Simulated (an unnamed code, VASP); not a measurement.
# Cross-check of Sn2Ge between VASP and the unnamed code, part 2 of 2

Wanted: the spread between two codes on one cell, functional and k mesh. The cell is generated by rule, not measured, and may not be a known phase. The cell is taken from a series of runs on this material, whose earlier steps may have relaxed, scaled, displaced or heated it; both programs get it as it stands.

VASP 6.6.1 and the unnamed code.

So far. Step 2 (VASP: single point, LDA, pair 1): The run ends at a pressure of 0.01 GPa, with forces up to 0.14 eV/Å. Step 3 (unnamed code: single point, LDA, pair 1): The run ends at a pressure of 0.07 GPa, with forces up to 0.14 eV/Å.

## 5. VASP: single point, LDA, pair 2

Level of this step: LDA; plane waves and PAW (Ge_d, Sn_d); invented cell (VASP).

With cell and atoms fixed, the geometry can't cause a difference; cores, projectors, grids and the points listed under the comparison can.

File INCAR:

```
SYSTEM = Sn2Ge
PREC = Accurate
ENCUT = 500
EDIFF = 1E-06
NELM = 120
ISMEAR = 1
SIGMA = 0.2
LREAL = .FALSE.
ALGO = Normal
GGA = PW92
NBANDS = 104
LORBIT = 11
LWAVE = .FALSE.
LCHARG = .FALSE.
ISIF = 2
LASPH = .TRUE.
GGA_COMPAT = .FALSE.
KPAR = 2
```

File POSCAR:

```
Sn2Ge
1.0
    5.8755194800      0.0000000000      0.0000000000
    0.0000000000      5.8755194800      0.0000000000
    0.0000000000      0.0000000000     11.7510389600
Ge Sn
4 8
Direct
    0.0000000000      0.0000000000      0.5000000000
    0.0000000000      0.0000000000      0.0000000000
    0.5000000000      0.5000000000      0.2500000000
    0.5000000000      0.5000000000      0.7500000000
    0.2596278368      0.2403721632      0.1250000000
    0.2403721632      0.2596278368      0.6250000000
    0.7403721632      0.7596278368      0.1250000000
    0.7596278368      0.7403721632      0.6250000000
    0.7403721632      0.2403721632      0.3750000000
    0.7596278368      0.2596278368      0.8750000000
    0.2596278368      0.7596278368      0.3750000000
    0.2403721632      0.7403721632      0.8750000000
```

File KPOINTS:

```
Automatic mesh
0
Gamma
6 6 4
0 0 0
```

PAW data sets: Ge_d and Sn_d (LDA family, release 64).

Run with:

```bash
$ mpirun -np 2 vasp_std
```

Numbers of over 12 decimals in the logs are rounded to 6 here.

Output:

```text
[banner, memory and clock lines left out]
running    2 mpi-ranks, on    1 nodes
[...]
[... a notice as in an earlier step ...]

 LDA part: xc-table for (Slater(with rela. corr.)+PW92), standard interpolation
 POSCAR, INCAR and KPOINTS ok, starting setup
[...]
entering main loop
       N       E                     dE             d eps       ncg     rms          rms(c)
DAV:   1     0.215880306619E+04    0.21588E+04   -0.77032E+04  7592   0.291E+03
DAV:   2     0.468823661278E+03   -0.16900E+04   -0.16265E+04  6240   0.925E+02
DAV:   3     0.625912185349E+01   -0.46256E+03   -0.44918E+03  6392   0.284E+02
DAV:   4    -0.458700549525E+02   -0.52129E+02   -0.50549E+02  7104   0.102E+02
[...]
DAV:  13    -0.471525005027E+02   -0.39160E-05   -0.66734E-05  7040   0.855E-02    0.466E-03
DAV:  14    -0.471525041661E+02   -0.36634E-05   -0.42097E-05  6488   0.270E-02    0.251E-03
DAV:  15    -0.471525038330E+02    0.33318E-06   -0.22306E-06  4648   0.206E-02
   1 F= -.47152504E+02 E0= -.47153651E+02  d E =0.344177E-02
```

OUTCAR, selected parts (step 5):

```text
  Total        0.0818876      0.0818876     -0.2568501      0.0000000      0.0000000      0.0000000
  in kB        0.3234149      0.3234149     -1.0144288      0.0000000      0.0000000      0.0000000
  external PRESSURE =      -0.1225330 kB  Pullay stress =       0.0000000 kB

 POSITION                                       TOTAL-FORCE (eV/Angst)
 -----------------------------------------------------------------------------------
      0.00000      0.00000      5.87552        -0.000000      0.000000     -0.000000
      0.00000      0.00000      0.00000        -0.000000      0.000000     -0.000000
      2.93776      2.93776      2.93776        -0.000000      0.000000     -0.000000
      2.93776      2.93776      8.81328        -0.000000      0.000000     -0.000000
      1.52545      1.41231      1.46888         0.188949     -0.193081      0.005234
      1.41231      1.52545      7.34440        -0.193081      0.188949      0.005234
      4.35007      4.46321      1.46888        -0.188949      0.193081      0.005234
      4.46321      4.35007      7.34440         0.193081     -0.188949      0.005234
      4.35007      1.41231      4.40664        -0.188949     -0.193081     -0.005234
      4.46321      1.52545     10.28216         0.193081      0.188949     -0.005234
      1.52545      4.46321      4.40664         0.188949      0.193081     -0.005234
      1.41231      4.35007     10.28216        -0.193081     -0.188949     -0.005234
 -----------------------------------------------------------------------------------
    total drift:                                0.000000      0.000000      0.000000

  FREE ENERGIE OF THE ION-ELECTRON SYSTEM (eV)
  ---------------------------------------------------
  free  energy   TOTEN  =       -47.1525038330 eV

  energy  without entropy=      -47.1559456001  energy(sigma->0) =      -47.15365109

[... 2 parts as in an earlier step ...]

[... 1 further part left out ...]
[key lines of the parts left out:]
E-fermi :   4.1539
```

The run ends at a pressure of -0.01 GPa, with forces up to 0.27 eV/Å.

## 6. The unnamed code: single point, LDA, pair 2

The same cell, functional (in two slightly different forms), mesh and smearing now go to the unnamed code, which takes its cutoff from its data sets.

The cell is taken from a series of runs on this material, whose earlier steps may have relaxed, scaled, displaced or heated it; both programs get it as it stands.

File input.yaml:

```yaml
crystal:
  lattice:
    - [5.87551948, 0.0, 0.0]
    - [0.0, 5.87551948, 0.0]
    - [0.0, 0.0, 11.75103896]
  atoms:
    - { symbol: Ge, position: [0.0, 0.0, 0.5] }
    - { symbol: Ge, position: [0.0, 0.0, 0.0] }
    - { symbol: Ge, position: [0.5, 0.5, 0.25] }
    - { symbol: Ge, position: [0.5, 0.5, 0.75] }
    - { symbol: Sn, position: [0.2596278368, 0.2403721632, 0.125] }
    - { symbol: Sn, position: [0.2403721632, 0.2596278368, 0.625] }
    - { symbol: Sn, position: [0.7403721632, 0.7596278368, 0.125] }
    - { symbol: Sn, position: [0.7596278368, 0.7403721632, 0.625] }
    - { symbol: Sn, position: [0.7403721632, 0.2403721632, 0.375] }
    - { symbol: Sn, position: [0.7596278368, 0.2596278368, 0.875] }
    - { symbol: Sn, position: [0.2596278368, 0.7596278368, 0.375] }
    - { symbol: Sn, position: [0.2403721632, 0.7403721632, 0.875] }
kpoints:
  mp_grid: { grid: [6, 6, 4] }
hamiltonian:
  xc: lda
scf:
  occupations: { method: methfessel_paxton, width: 0.2 }
output:
  forces: true
  stress: true
  eigenvalues: true
```

Run with:

```bash
$ dft run input.yaml --threads 8 --pin off --max-ram 14336MiB --backend cpu --events-out ev --progress --plain --runs-dir out
```

Output:

```text
[...]
Crystal: 12 atoms, lattice volume = 405.666 Å³
Basis set: ecut = 420 eV, 7891 PW (Γ)
Bands: 101, of which v1, the nominal top of the filled ones, is band 84 counted from 1 (83 counted from 0)
Symmetry: 8 space group operations
[...]
k-points: 30 of 144 (time reversal used)
[...]
k-point 0: bands = [... 80 lower, 5.4100, 6.1806, 6.1843, 6.7533, 6.7533, 6.9370, 7.0342, 7.2215, ... 13 higher]
  k-point 1: bands = [... 80 lower, 5.5378, 5.9175, 5.9368, 6.6950, 6.6950, 7.0472, 7.0800, 7.0800, ... 13 higher]
  k-point 2: bands = [... 80 lower, 5.1022, 5.1022, 6.5434, 6.5434, 6.6788, 6.6788, 6.8899, 6.8899, ... 13 higher]
  k-point 29: bands = [... 80 lower, 5.7101, 5.7101, 6.5703, 6.5703, 7.3750, 7.3750, 7.9496, 7.9496, ... 13 higher]
[key lines of the parts left out:]
SCF converged after 8 iterations
Free energy (F): -63889.669851 eV
Fermi energy:    6.380519 eV
P = ⅓ Tr σ = 0.0529 GPa (0.529 kbar)
```

Wall time 16 s (8 threads of Arm Neoverse V2, shared host); peak memory 2.1 GiB.

The run ends at a pressure of 0.05 GPa, with forces up to 0.27 eV/Å.

## 7. Comparison

The two programs side by side:

```tsv
quantity	unnamed code	VASP	difference
pressure (GPa)	0.05	-0.01	+0.07
```

Forces on 7 of the 12 atoms, those with the largest forces and the largest differences (eV/Å; atoms numbered as in POSCAR):

```tsv
atom	unnamed code x, y, z	VASP x, y, z
Sn5	0.189, -0.193, 0.005	0.189, -0.193, 0.005
Sn6	-0.193, 0.189, 0.005	-0.193, 0.189, 0.005
Sn7	-0.189, 0.193, 0.005	-0.189, 0.193, 0.005
Sn8	0.193, -0.189, 0.005	0.193, -0.189, 0.005
Sn10	0.193, 0.189, -0.005	0.193, 0.189, -0.005
Sn11	0.189, 0.193, -0.005	0.189, 0.193, -0.005
Sn12	-0.193, -0.189, -0.005	-0.193, -0.189, -0.005
```

The forces differ by 0.2 meV/Å r.m.s., which is 0.2 % of the r.m.s. force of 0.127 eV/Å (both taken over all components).

## 8. The unnamed code: single point, LDA, pair 3

With cell and atoms fixed, the geometry can't cause a difference; cores, projectors, grids and the points listed under the comparison can.

The cell is taken from a series of runs on this material, whose earlier steps may have relaxed, scaled, displaced or heated it; both programs get it as it stands.

File input.yaml:

```yaml
crystal:
  lattice:
    - [5.87551948, 0.0, 0.0]
    - [0.0, 5.87551948, 0.0]
    - [0.0, 0.0, 11.75103896]
  atoms:
    - { symbol: Ge, position: [0.0, 0.0, 0.5] }
    - { symbol: Ge, position: [0.0, 0.0, 0.0] }
    - { symbol: Ge, position: [0.5, 0.5, 0.25] }
    - { symbol: Ge, position: [0.5, 0.5, 0.75] }
    - { symbol: Sn, position: [0.2668487143, 0.2331512857, 0.125] }
    - { symbol: Sn, position: [0.2331512857, 0.2668487143, 0.625] }
    - { symbol: Sn, position: [0.7331512857, 0.7668487143, 0.125] }
    - { symbol: Sn, position: [0.7668487143, 0.7331512857, 0.625] }
    - { symbol: Sn, position: [0.7331512857, 0.2331512857, 0.375] }
    - { symbol: Sn, position: [0.7668487143, 0.2668487143, 0.875] }
    - { symbol: Sn, position: [0.2668487143, 0.7668487143, 0.375] }
    - { symbol: Sn, position: [0.2331512857, 0.7331512857, 0.875] }
kpoints:
  mp_grid: { grid: [6, 6, 4] }
hamiltonian:
  xc: lda
scf:
  occupations: { method: methfessel_paxton, width: 0.2 }
output:
  forces: true
  stress: true
  eigenvalues: true
  write_density: true
  write_potential: true
  elf: true
  volumetric_format: npy
```

Output:

```text
[...]
Crystal: 12 atoms, lattice volume = 405.666 Å³
Basis set: ecut = 420 eV, 7891 PW (Γ)
Bands: 101, of which v1, the nominal top of the filled ones, is band 84 counted from 1 (83 counted from 0)
Symmetry: 8 space group operations
[...]
k-points: 30 of 144 (time reversal used)
[...]
k-point 0: bands = [... 80 lower, 5.4575, 6.1847, 6.1953, 6.7695, 6.7695, 6.8045, 7.0457, 7.1242, ... 13 higher]
  k-point 1: bands = [... 80 lower, 5.5361, 5.9188, 5.9362, 6.6684, 6.6684, 6.9647, 7.1124, 7.1124, ... 13 higher]
  k-point 2: bands = [... 80 lower, 5.1485, 5.1485, 6.5292, 6.5292, 6.6106, 6.6106, 6.9835, 6.9835, ... 13 higher]
  k-point 29: bands = [... 80 lower, 5.7014, 5.7014, 6.5776, 6.5776, 7.3744, 7.3744, 7.8802, 7.8802, ... 13 higher]
[key lines of the parts left out:]
SCF converged after 8 iterations
Free energy (F): -63889.846682 eV
Fermi energy:    6.399670 eV
P = ⅓ Tr σ = 0.0017 GPa (0.017 kbar)
```

Wall time 24 s (8 threads of Arm Neoverse V2, shared host); peak memory 2.2 GiB.

The run ends at a pressure of 0.00 GPa, with forces up to 0.47 eV/Å.

## 9. VASP: single point, LDA, pair 3

The same cell, functional (in two slightly different forms), mesh and smearing now go to VASP, with its own data sets.

INCAR is that of step 5.

File POSCAR:

```
Sn2Ge
1.0
    5.8755194800      0.0000000000      0.0000000000
    0.0000000000      5.8755194800      0.0000000000
    0.0000000000      0.0000000000     11.7510389600
Ge Sn
4 8
Direct
    0.0000000000      0.0000000000      0.5000000000
    0.0000000000      0.0000000000      0.0000000000
    0.5000000000      0.5000000000      0.2500000000
    0.5000000000      0.5000000000      0.7500000000
    0.2668487143      0.2331512857      0.1250000000
    0.2331512857      0.2668487143      0.6250000000
    0.7331512857      0.7668487143      0.1250000000
    0.7668487143      0.7331512857      0.6250000000
    0.7331512857      0.2331512857      0.3750000000
    0.7668487143      0.2668487143      0.8750000000
    0.2668487143      0.7668487143      0.3750000000
    0.2331512857      0.7331512857      0.8750000000
```

KPOINTS is that of step 5.

Run with:

```bash
$ mpirun -np 2 vasp_std
```

Output:

```text
[... set-up lines as in an earlier step ...]
 entering main loop
       N       E                     dE             d eps       ncg     rms          rms(c)
DAV:   1     0.216239554165E+04    0.21624E+04   -0.76932E+04  7560   0.291E+03
DAV:   2     0.467173597080E+03   -0.16952E+04   -0.16326E+04  6240   0.919E+02
DAV:   3     0.562659191594E+01   -0.46155E+03   -0.44776E+03  6392   0.284E+02
DAV:   4    -0.460763136543E+02   -0.51703E+02   -0.50147E+02  7120   0.102E+02
[...]
DAV:  13    -0.473297074063E+02   -0.34055E-05   -0.51234E-05  6720   0.583E-02    0.430E-03
DAV:  14    -0.473297089514E+02   -0.15452E-05   -0.21232E-05  5584   0.238E-02    0.209E-03
DAV:  15    -0.473297087573E+02    0.19416E-06   -0.17466E-06  4816   0.185E-02
   1 F= -.47329709E+02 E0= -.47329780E+02  d E =0.214751E-03
```

From OUTCAR (step 9):

```text
  Total       -0.2076009     -0.2076009     -0.0441531      0.0000000     -0.0000000      0.0000000
  in kB       -0.8199193     -0.8199193     -0.1743825      0.0000000     -0.0000000      0.0000000
  external PRESSURE =      -0.6047403 kB  Pullay stress =       0.0000000 kB

 POSITION                                       TOTAL-FORCE (eV/Angst)
 -----------------------------------------------------------------------------------
      0.00000      0.00000      5.87552         0.000000     -0.000000     -0.000000
      0.00000      0.00000      0.00000         0.000000     -0.000000     -0.000000
      2.93776      2.93776      2.93776         0.000000     -0.000000     -0.000000
      2.93776      2.93776      8.81328         0.000000     -0.000000     -0.000000
      1.56787      1.36988      1.46888         0.323114     -0.334915      0.015003
      1.36988      1.56787      7.34440        -0.334915      0.323114      0.015003
      4.30764      4.50563      1.46888        -0.323114      0.334915      0.015003
      4.50563      4.30764      7.34440         0.334915     -0.323114      0.015003
      4.30764      1.36988      4.40664        -0.323114     -0.334915     -0.015003
      4.50563      1.56787     10.28216         0.334915      0.323114     -0.015003
      1.56787      4.50563      4.40664         0.323114      0.334915     -0.015003
      1.36988      4.30764     10.28216        -0.334915     -0.323114     -0.015003
 -----------------------------------------------------------------------------------
    total drift:                               -0.000000     -0.000000     -0.000000

  FREE ENERGIE OF THE ION-ELECTRON SYSTEM (eV)
  ---------------------------------------------------
  free  energy   TOTEN  =       -47.3297087573 eV

  energy  without entropy=      -47.3299235085  energy(sigma->0) =      -47.32978034

[... 2 parts as in an earlier step ...]

[... 1 further part left out ...]
[key lines of the parts left out:]
E-fermi :   4.1732
```

The run ends at a pressure of -0.06 GPa, with forces up to 0.47 eV/Å.

## 10. Side by side

The two programs side by side:

```tsv
quantity	unnamed code	VASP	difference
pressure (GPa)	0.00	-0.06	+0.06
```

Forces on 7 of the 12 atoms, those with the largest forces and the largest differences (eV/Å; atoms numbered as in POSCAR):

```tsv
atom	unnamed code x, y, z	VASP x, y, z
Sn5	0.323, -0.335, 0.014	0.323, -0.335, 0.015
Sn6	-0.335, 0.323, 0.014	-0.335, 0.323, 0.015
Sn7	-0.323, 0.335, 0.014	-0.323, 0.335, 0.015
Sn8	0.335, -0.323, 0.014	0.335, -0.323, 0.015
Sn10	0.335, 0.323, -0.014	0.335, 0.323, -0.015
Sn11	0.323, 0.335, -0.014	0.323, 0.335, -0.015
Sn12	-0.335, -0.323, -0.014	-0.335, -0.323, -0.015
```

The forces differ by 0.3 meV/Å r.m.s., which is 0.1 % of the r.m.s. force of 0.219 eV/Å (both taken over all components).

## 11. What came out

```
r.m.s. force difference (single point, LDA, pair 1) : 0.13 meV/Å
r.m.s. force difference (single point, LDA, pair 2) : 0.24 meV/Å
r.m.s. force difference (single point, LDA, pair 3) : 0.14 % of the r.m.s. force
```

In words: The r.m.s. force difference is 0.14 % of the r.m.s. force (single point, LDA, pair 3), within the 3 % picked in this series as the mark of a large difference. 1 further pair of this series is not shown here. How closely two codes agree says nothing of how well the functional describes the real material.

[Lines on the potential files, build, host, timing and source positions are cut from VASP's logs without a mark.]

[Logs are printed without paths, hosts, clocks, repeated set-up lines and the standing remarks that a program may print on its own settings, such as how far it seeks lower states.]

[Hosts, paths, dates, database ids (printed as entryN), source tags and the programs' standing remarks are cut or masked in the printed files.]

[VASP runs that did not converge can be left out without a line of their own.]
